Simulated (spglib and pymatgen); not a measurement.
Film: CeIn3, Pm-3m (No. 221), a = b = c = 4.6949 Å, α = β = γ = 90.00°.

Substrate: TiO2, P4₂/mnm (No. 136), a = b = 4.5998 Å, c = 2.9592 Å, α = β = γ = 90.00°; face (001).

Question: Find a small coincidence cell for low-index faces of CeIn3 on TiO2 (001), and its misfit.

Answer: This is not unique; one that fits is lattice matching after Zur and McGill, cells up to 250 Å², about 3 % in length and 1 % in angle, strain as put on the film; geometry alone, chemistry at the interface ignored.

```
film face  film meshes  substrate meshes  area (Å²)  side 1 (Å)  side 2 (Å)  angle (°)  strain 1 (%)  strain 2 (%)
---------  -----------  ----------------  ---------  ----------  ----------  ---------  ------------  ------------
(001)                1                 1       21.2        4.60        4.60       90.0          -2.0          -2.0
(110)                7                10      211.6        4.60       46.00       90.0          -2.0          -1.0
(111)                5                 9      190.4        6.51       29.45       83.7          -2.0          +1.8
(211)                4                10      211.6        6.51       32.53       90.0          -2.0          -0.0
```

TiO2: Coordinates from mp-2657 of the Materials Project (computed, not measured).

Structure: Materials Project mp-20369, relaxed with DFT. Analysis: spglib and pymatgen, 0.01 Å.
